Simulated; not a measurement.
# SiGe2 (model cell, started as cuprite): a soft mode frozen in, part 2 of 2

Which phase does SiGe2 (model cell, started as cuprite) fall into along its unstable mode, and how much energy does it gain?

DFT r2SCAN, scalar-relativistic, plane waves, PAW.

So far, highest frequency on the path or at a solved wavevector (cm⁻¹): step 2 (response at finite wavevector) 440. Also lowest frequency on the path (cm⁻¹): step 2 -180.

The structure was built from a prototype and need not be the compound's stable phase.

## 4. The mode frozen in, largest atomic shift 0.6 Å

The atoms are moved along the unstable eigenvector, the largest shift by 0.6 Å, with the cell fixed.

input.yaml

```yaml
crystal:
  lattice:
    - [5.2880224348, 5.2880224348, 0.0]
    - [5.2880224348, 0.0, 5.2880224348]
    - [5.2880224348, 0.0, -5.2880224348]
  atoms:
    - { symbol: Si, position: [0.0751303915, 0.4624348042, 0.4624348042] }
    - { symbol: Si, position: [-0.0751303915, 0.0375651958, 1.0375651958] }
    - { symbol: Si, position: [0.4248696085, 0.2875651958, 0.7875651958] }
    - { symbol: Si, position: [0.5751303915, 0.7124348042, 0.2124348042] }
    - { symbol: Ge, position: [0.325680385, 0.0273829265, 0.8371598075] }
    - { symbol: Ge, position: [0.174319615, 0.7226170735, 0.4128401925] }
    - { symbol: Ge, position: [0.825680385, 0.0871598075, 0.7773829265] }
    - { symbol: Ge, position: [0.674319615, 0.6628401925, 0.4726170735] }
    - { symbol: Ge, position: [0.325680385, 0.6469366884, 0.8371598075] }
    - { symbol: Ge, position: [0.174319615, 0.1030633116, 0.4128401925] }
    - { symbol: Ge, position: [0.825680385, 0.0871598075, 0.3969366884] }
    - { symbol: Ge, position: [0.674319615, 0.6628401925, 0.8530633116] }
kpoints:
  mp_grid: { grid: [8, 8, 8] }
hamiltonian:
  xc: r2scan
scf:
  occupations: { method: methfessel_paxton, width: 0.2 }
output:
  forces: true
  stress: true
  eigenvalues: true
```

On the command line:

```sh
$ dft run input.yaml --threads 8 --pin off --max-ram 14336MiB --backend cpu --events-out ev --progress --plain --runs-dir out
```

Numbers of over 12 decimals in the logs are rounded to 6 here.

The log of the run:

```text
[...]
Crystal: 12 atoms, lattice volume = 295.740 Å³
Basis set: ecut = 500 eV, 7583 PW (Γ), exchange–correlation on 240×240×240 points (64 copies of the dense FFT grid, shifted against one another)
Bands: 77, of which v1, the nominal top of the filled ones, is band 64 counted from 1 (63 counted from 0)
Symmetry: 16 space group operations
[...]
k-points: 59 of 512
[...]
k-point 0: bands = [... 60 lower, 5.8315, 6.0474, 6.0474, 6.5657, 6.9180, 7.5510, 7.7440, 7.8465, ... 9 higher]
  k-point 1: bands = [... 60 lower, 5.5321, 5.6785, 6.0039, 6.9731, 7.1646, 7.4171, 7.7459, 7.8836, ... 9 higher]
  k-point 2: bands = [... 60 lower, 5.3022, 5.3867, 5.8803, 7.0167, 7.1343, 7.3986, 7.4396, 7.6906, ... 9 higher]
  k-point 58: bands = [... 60 lower, 4.9497, 4.9497, 5.3269, 5.3269, 6.3865, 6.3865, 6.5850, 6.5850, ... 9 higher]
[key lines of the parts left out:]
SCF converged after 7 iterations
Free energy (F): -36972.480427 eV
Fermi energy:    6.498437 eV
P = ⅓ Tr σ = -3.1611 GPa (-31.611 kbar)
```

Wall time 42 s (8 threads of Arm Neoverse N1, shared host); peak memory 3.1 GiB; 5.4 min of CPU time.

Numbers from this step:

```
pressure                         : -3.161 GPa
energy from the undistorted cell : -460.9 meV/atom
```

The energy, extrapolated to zero smearing, is -460.94 meV/atom against the undistorted cell.

The run ends at a pressure of -3.16 GPa, with forces up to 1.5 eV/Å.

## 5. Energy along the mode, all amplitudes (two of the runs are shown above)

An imaginary frequency means negative curvature, so the energy should fall and then rise again as anharmonic terms take over.

Numbers from this step:

| Property | Result |
| --- | --- |
| depth at the lowest point sampled | 460.9 meV/atom |
| largest atomic shift at that point | 0.6 Å |

The energy from the parent by largest atomic shift:

| largest atomic shift (Å) | energy from the parent (meV/atom) |
| --- | --- |
| 0.000 | 0 |
| 0.040 | -4.66 |
| 0.080 | -18.3 |
| 0.140 | -53.7 |
| 0.220 | -124 |
| 0.320 | -239 |
| 0.450 | -382 |
| 0.600 | -461 |

Displacement at unit largest shift by atom:

| atom | x (Å) | y (Å) | z (Å) | size |
| --- | --- | --- | --- | --- |
| Si1 | 0.00 | 0.66 | 0.00 | 0.66 |
| Si2 | 0.00 | -0.66 | 0.00 | 0.66 |
| Si3 | 0.00 | -0.66 | 0.00 | 0.66 |
| Si4 | 0.00 | 0.66 | 0.00 | 0.66 |
| Ge5 | -0.53 | 0.67 | -0.53 | 1.00 |
| Ge6 | 0.53 | -0.67 | 0.53 | 1.00 |
| Ge7 | -0.53 | 0.67 | 0.53 | 1.00 |
| Ge8 | 0.53 | -0.67 | -0.53 | 1.00 |
| Ge9 | 0.53 | 0.67 | 0.53 | 1.00 |
| Ge10 | -0.53 | -0.67 | -0.53 | 1.00 |
| Ge11 | 0.53 | 0.67 | -0.53 | 1.00 |
| Ge12 | -0.53 | -0.67 | 0.53 | 1.00 |

The lowest of the steps tried is the last one, at 0.6 Å, 461 meV/atom below the parent; the bottom of the well need not coincide with a step.

## 6. Relaxation from the frozen mode

Starting from the lowest point found, all atoms and the cell are let go, so that strain and other modes of the same symmetry can join in.

input.yaml: that of step 4 with these lines changed.

```diff
@@ -28 +28,6 @@
   eigenvalues: true
+relax:
+  adjacent_minimum: "off"
+  f_tol: 0.002
+  max_steps: 120
+  cell: { stress_tol: 0.03 }
```

The log of the run:

```text
[...]
Crystal: 12 atoms, lattice volume = 295.740 Å³
Basis set: ecut = 500 eV, 7583 PW (Γ), exchange–correlation on 240×240×240 points (64 copies of the dense FFT grid, shifted against one another)
Bands: 77, of which v1, the nominal top of the filled ones, is band 64 counted from 1 (63 counted from 0)
Symmetry: 16 space group operations
[...]
k-points: 59 of 512
[...]
SCF iter   1: F=—  HF=-36972.481508 eV  |F-HF|=—  |Δ(HF+E_count)|=         —  Δρ=7.39e-3  dr2=2.77e-1  dr2_τ=2.24e-2  ethr=1.77e-3  ⟨swp⟩=6.0  Hψ=16814  notcnv=0
[...]
SCF iter   7: F=-36972.480427 eV  HF=-36972.480427 eV  |F-HF|=2.26e-9  |Δ(HF+E_count)|=   1.10e-6  S|Δr|=    0.00e0  Δρ=3.63e-6  dr2=4.24e-8  dr2_τ=8.93e-10  ethr=7.81e-11  ⟨swp⟩=11.0  Hψ=20507  notcnv=0
SCF 1 converged in 7 iterations: F = -36972.480427 eV  dr2 = 4.24e-8
[...]
relax step   1: F+E_penalty+E_count = -36972.48042740 eV  Δ(F+E_penalty+E_count) = +0.000e0 eV  max|allowed force component| = 1.465e0 eV/Å  Δτ_max = 0.0000 Å  P = -3.161 GPa  Ω = 295.740 Å³  (7 SCF iters, dr2 threshold 1.00e-7 eV, accepted)
Crystal: 12 atoms, lattice volume = 287.955 Å³
Basis set: ecut = 500 eV, 7303 PW (Γ), exchange–correlation on 240×240×240 points (64 copies of the dense FFT grid, shifted against one another)
[...]
SCF iter   7: F=-36973.836223 eV  HF=-36973.836223 eV  |F-HF|=7.14e-8  |Δ(HF+E_count)|=   8.24e-7  S|Δr|=    0.00e0  Δρ=7.04e-6  dr2=1.35e-7  dr2_τ=2.77e-9  ethr=9.37e-10  ⟨swp⟩=7.2  Hψ=20671  notcnv=0
SCF 2 converged in 7 iterations: F = -36973.836223 eV  dr2 = 1.35e-7
[...]
relax step   2: F+E_penalty+E_count = -36973.83622286 eV  Δ(F+E_penalty+E_count) = -1.356e0 eV  max|allowed force component| = 6.878e-1 eV/Å  Δτ_max = 0.1479 Å  P = -0.921 GPa  Ω = 287.955 Å³  energy of the carried Pulay correction = +1.586e-3 eV  (7 SCF iters, dr2 threshold 1.20e-6 eV, accepted)
Crystal: 12 atoms, lattice volume = 290.451 Å³
Basis set: ecut = 500 eV, 7383 PW (Γ), exchange–correlation on 240×240×240 points (64 copies of the dense FFT grid, shifted against one another)
[...]
SCF iter   9: F=-36974.196301 eV  HF=-36974.196301 eV  |F-HF|=9.51e-8  |Δ(HF+E_count)|=   1.30e-6  S|Δr|=    0.00e0  Δρ=6.35e-6  dr2=2.35e-7  dr2_τ=1.56e-9  ethr=9.37e-10  ⟨swp⟩=6.4  Hψ=17567  notcnv=0
SCF 3 converged in 9 iterations: F = -36974.196301 eV  dr2 = 2.35e-7
relax step   3: F+E_penalty+E_count = -36974.19630114 eV  Δ(F+E_penalty+E_count) = -3.601e-1 eV  max|allowed force component| = 9.138e-2 eV/Å  Δτ_max = 0.1949 Å  P = +1.061 GPa  Ω = 290.451 Å³  energy of the carried Pulay correction = +1.073e-3 eV  (9 SCF iters, dr2 threshold 1.20e-6 eV, accepted)
[...]
relax step   4: F+E_penalty+E_count = -36974.36924696 eV  Δ(F+E_penalty+E_count) = -1.729e-1 eV  max|allowed force component| = 3.556e-1 eV/Å  Δτ_max = 0.1957 Å  P = +0.203 GPa  Ω = 304.550 Å³  energy of the carried Pulay correction = -1.745e-3 eV  (7 SCF iters, dr2 threshold 1.20e-6 eV, accepted)
[...]
relax step   5: F+E_penalty+E_count = -36974.48595125 eV  Δ(F+E_penalty+E_count) = -1.167e-1 eV  max|allowed force component| = 3.042e-1 eV/Å  Δτ_max = 0.0912 Å  P = +0.519 GPa  Ω = 309.570 Å³  energy of the carried Pulay correction = -2.717e-3 eV  (7 SCF iters, dr2 threshold 1.20e-6 eV, accepted)
[...]
relax step   6: F+E_penalty+E_count = -36974.50549782 eV  Δ(F+E_penalty+E_count) = -1.955e-2 eV  max|allowed force component| = 5.393e-2 eV/Å  Δτ_max = 0.0099 Å  P = +0.047 GPa  Ω = 311.562 Å³  energy of the carried Pulay correction = -3.098e-3 eV  (5 SCF iters, dr2 threshold 1.20e-6 eV, accepted)
[...]
relax step   7: F+E_penalty+E_count = -36974.50784209 eV  Δ(F+E_penalty+E_count) = -2.344e-3 eV  max|allowed force component| = 3.142e-2 eV/Å  Δτ_max = 0.0207 Å  P = +0.048 GPa  Ω = 313.401 Å³  energy of the carried Pulay correction = -3.448e-3 eV  (6 SCF iters, dr2 threshold 1.82e-7 eV, accepted)
[...]
relax step   8: F+E_penalty+E_count = -36974.50853047 eV  Δ(F+E_penalty+E_count) = -6.884e-4 eV  max|allowed force component| = 2.482e-3 eV/Å  Δτ_max = 0.0025 Å  P = +0.002 GPa  Ω = 313.442 Å³  energy of the carried Pulay correction = -3.456e-3 eV  (5 SCF iters, dr2 threshold 8.52e-8 eV, accepted)
[...]
relax step   9: F+E_penalty+E_count = -36974.50857218 eV  Δ(F+E_penalty+E_count) = -4.170e-5 eV  max|allowed force component| = 4.622e-4 eV/Å  Δτ_max = 0.0009 Å  P = +0.001 GPa  Ω = 313.410 Å³  energy of the carried Pulay correction = -3.450e-3 eV  (5 SCF iters, dr2 threshold 3.18e-9 eV, accepted)
[...]
SCF iter   7: F=-36974.512539 eV  HF=-36974.512539 eV  |F-HF|=6.55e-11  |Δ(HF+E_count)|=  5.60e-10  S|Δr|=    0.00e0  Δρ=7.53e-8  dr2=3.79e-11  dr2_τ=1.71e-12  ethr=1.00e-12  ⟨swp⟩=4.6  Hψ=16565  notcnv=0
SCF 10 converged in 7 iterations: F = -36974.512539 eV  dr2 = 3.79e-11
relax step  10: F+E_penalty+E_count = -36974.51253893 eV  Δ(F+E_penalty+E_count) = -3.967e-3 eV  max|allowed force component| = 5.492e-4 eV/Å  Δτ_max = 0.0000 Å  P = +0.005 GPa  Ω = 313.410 Å³  stress off target by 1.06e-2 GPa  SCF on the basis re-selected at this cell (its energy is not comparable with the rows above)  (7 SCF iters)
basis re-selected at this cell: Δ(F+E_penalty+E_count) = -3.967e-3 eV, ΔP = +0.005 GPa vs the last step (what re-selecting the basis moved, of the pressure what is left beyond the Pulay correction that the steps carried, after the strain that the cell walked since its last selection, with what the two solves' SCF thresholds leave and, on support functions, any second-order correction that the steps lacked; it is no m [...]
SCF converged after 7 iterations
[...]
Free energy (F): -36974.512539 eV
[...]
Internal energy: -36974.515581 eV  (E = F + TS)
E sigma→0 (E₀):  -36974.513299 eV
Entropy (-TS):   0.003042 eV (0.253 meV/atom)
Fermi energy:    5.872996 eV
Step filling:    the computed levels leave a gap of 0.3535 eV = 1.8 smearing widths at the electron count; against every level under it full and every level over it empty, smearing changes F+E_penalty+E_count by +0.610 meV and its σ→0 estimate by -0.150 meV
[...]
--- Forces (eV/Å), atoms counted from 1 ---
  atom   1  Si    -0.00000000     0.00054920    -0.00000000
  atom   2  Si     0.00000000    -0.00054920    -0.00000000
  atom   3  Si     0.00000000    -0.00054920     0.00000000
  atom   4  Si    -0.00000000     0.00054920     0.00000000
  atom   5  Ge    -0.00018997    -0.00017172    -0.00018997
  atom   6  Ge     0.00018997     0.00017172     0.00018997
  atom   7  Ge    -0.00018997    -0.00017172     0.00018997
  atom   8  Ge     0.00018997     0.00017172    -0.00018997
  atom   9  Ge     0.00018997    -0.00017172     0.00018997
  atom  10  Ge    -0.00018997     0.00017172    -0.00018997
  atom  11  Ge     0.00018997    -0.00017172    -0.00018997
  atom  12  Ge    -0.00018997     0.00017172     0.00018997
  max |Σ_I F_I| component: 2.43e-17 eV/Å
--- Stress (GPa, compression-positive) ---
        0.002634      -0.000000      -0.000000
       -0.000000       0.010589       0.000000
       -0.000000       0.000000       0.002634
  P = ⅓ Tr σ = 0.0053 GPa (0.053 kbar)
--- Band table (eV; the first three rows and the last of 59) ---
  k-point 0: bands = [... 60 lower, 4.6765, 5.1273, 5.1273, 5.3491, 6.2659, 6.4377, 6.9002, 7.4079, ... 9 higher]
  k-point 1: bands = [... 60 lower, 4.5001, 4.6288, 5.1294, 5.3713, 6.4413, 6.7078, 7.1213, 7.3734, ... 9 higher]
  k-point 2: bands = [... 60 lower, 4.2315, 4.4598, 5.0946, 5.2885, 6.4452, 7.1032, 7.3105, 7.3549, ... 9 higher]
  k-point 58: bands = [... 60 lower, 3.9404, 3.9404, 4.5632, 4.5632, 6.5281, 6.5281, 6.9330, 6.9330, ... 9 higher]
--- Relaxed structure (9 steps of the walk, 9 accepted, 1 SCFs on fresh bases) ---
  F+E_penalty+E_count = -36974.51253893 eV   max|allowed force component| = 5.492e-4 eV/Å   (the final SCF, on the basis selected at the relaxed cell)
  cell:  # Å, volume = 313.4098 Å³
    - [5.291391, 5.596841, 0.0]
    - [5.291391, 0, 5.291391]
    - [5.291391, 0, -5.291391]
  atoms:
    - { symbol: Si, position: [-0.046828, 0.523414, 0.523414] }
    - { symbol: Si, position: [0.046828, -0.023414, 0.976586] }
    - { symbol: Si, position: [0.546828, 0.226586, 0.726586] }
    - { symbol: Si, position: [0.453172, 0.773414, 0.273414] }
    - { symbol: Ge, position: [0.385569, 0.010152, 0.807216] }
    - { symbol: Ge, position: [0.114431, 0.739848, 0.442784] }
    - { symbol: Ge, position: [0.885569, 0.057216, 0.760152] }
    - { symbol: Ge, position: [0.614431, 0.692784, 0.489848] }
    - { symbol: Ge, position: [0.385569, 0.604279, 0.807216] }
    - { symbol: Ge, position: [0.114431, 0.145721, 0.442784] }
    - { symbol: Ge, position: [0.885569, 0.057216, 0.354279] }
    - { symbol: Ge, position: [0.614431, 0.692784, 0.895721] }
```

It took 6.6 min on 8 threads; peak memory 3.4 GiB.

The steps of the relaxation:

| step | energy less that of the first step (eV) | largest force component (eV/Å) | pressure (GPa) | volume (Å³) |
| --- | --- | --- | --- | --- |
| 1 | 0.0000 | 1.4651 | -3.16 | 295.74 |
| 2 | -1.3558 | 0.6878 | -0.92 | 287.96 |
| 3 | -1.7159 | 0.0914 | 1.06 | 290.45 |
| 4 | -1.8888 | 0.3556 | 0.20 | 304.55 |
| 5 | -2.0055 | 0.3042 | 0.52 | 309.57 |
| 6 | -2.0251 | 0.0539 | 0.05 | 311.56 |
| 7 | -2.0274 | 0.0314 | 0.05 | 313.40 |
| 8 | -2.0281 | 0.0025 | 0.00 | 313.44 |
| 9 | -2.0281 | 0.0005 | 0.00 | 313.41 |
| 10* | -2.0321 | 0.0005 | 0.01 | 313.41 |

Relaxation steps marked * repeat the geometry before them on a plane-wave basis chosen anew for their cell, so energy and pressure can jump there.

The run keeps the 16 symmetry operations that it works with, so distortions that break them were not tested.

| conventional cell, symmetrised | before | after | change |
| --- | --- | --- | --- |
| a (Å) | 7.478 | 7.483 | +0.1 % |
| b (Å) | 7.478 | 7.483 | +0.1 % |
| c (Å) | 10.576 | 11.194 | +5.8 % |
| volume (Å³/atom) | 24.64 | 26.12 | +6.0 % |

The atoms that moved most (Å, as changes of fractional coordinates times the final cell):

| atom | dx | dy | dz | length |
| --- | --- | --- | --- | --- |
| Si2 | 0.000 | 0.683 | 0.000 | 0.683 |
| Si1 | 0.000 | -0.683 | 0.000 | 0.683 |
| Si3 | 0.000 | 0.683 | 0.000 | 0.683 |
| Si4 | 0.000 | -0.683 | 0.000 | 0.683 |
| Ge8 | -0.067 | -0.335 | 0.067 | 0.348 |
| Ge5 | 0.067 | 0.335 | 0.067 | 0.348 |
| Ge12 | 0.067 | -0.335 | -0.067 | 0.348 |
| Ge9 | -0.067 | 0.335 | -0.067 | 0.348 |

The relaxed structure:

```xyz
12
Lattice="5.2914 5.5968 0.0000 5.2914 0.0000 5.2914 5.2914 0.0000 -5.2914" Properties=species:S:1:pos:R:3 pbc="T T T"
Si    5.2914   -0.2621    0.0000
Si    5.2914    0.2621   -5.2914
Si    7.9371    3.0605   -2.6457
Si    7.9371    2.5363    2.6457
Ge    6.3652    2.1580   -4.2176
Ge    6.8633    0.6405    1.5719
Ge    9.0109    4.9564   -3.7195
Ge    9.5090    3.4389    1.0738
Ge    9.5090    2.1580   -1.0738
Ge    3.7195    0.6405   -1.5719
Ge    6.8633    4.9564   -1.5719
Ge   11.6566    3.4389   -1.0738
```

Numbers from this step:

* pressure: 0.005286 GPa
* volume per atom: 26.12 Å³
* gap on the k-mesh: 0.3535 eV

The distorted start has space group I4_1/amd; the relaxation ends in I4_1/amd.

## 7. Results

```yaml
unstable_mode_of_the_parent: q = (-0.5, -0.5, -0.5), 180i cm⁻¹
depth_at_the_lowest_point_sampled: 461 meV/atom
largest_atomic_shift_at_that_point: 0.6 Å
space_group_reached_within_0p01_a: I4_1/amd
energy_gained_over_the_parent_first_relaxation_on_the_mesh_of_the_frozen_mode: 630 meV/atom
volume_per_atom_phase_reached: 26.1 Å³
gap_on_the_k_mesh_phase_reached: 0.353 eV
```

**Reading.** Along this mode the structure falls into I4_1/amd, 630 meV/atom below the parent. At the parent's cell the well is 460.9 meV/atom deep on the steps tried, with its lowest point at a shift of 0.6 Å. That is the last step tried, so the steps alone don't bracket the bottom of the well. Relaxing atoms and cell changes the gain by +169.44 meV/atom against the lowest step (energies at zero smearing). The modes of the phase reached were not computed on this path. Of the 2 patterns followed to their end from this parent, this one reaches the lowest energy. Each path keeps the symmetry of its pattern, so a lower phase may lie along a pattern not tried. With no gap, or one that is small against the smearing, the frequencies hang on the k mesh and the smearing, most of all near Kohn anomalies. A phonon run warned that its eigensolver left some bands unconverged in a pass. The starting cell was built on a prototype and not taken from a measurement, so the phase need not exist.

[Logs are printed without paths, hosts, clocks, repeated set-up lines and the standing remarks that a program may print on its own settings, such as how far it seeks lower states.]

[Hosts, paths, dates, database ids (printed as entryN), source tags and the programs' standing remarks are cut or masked in the printed files.]
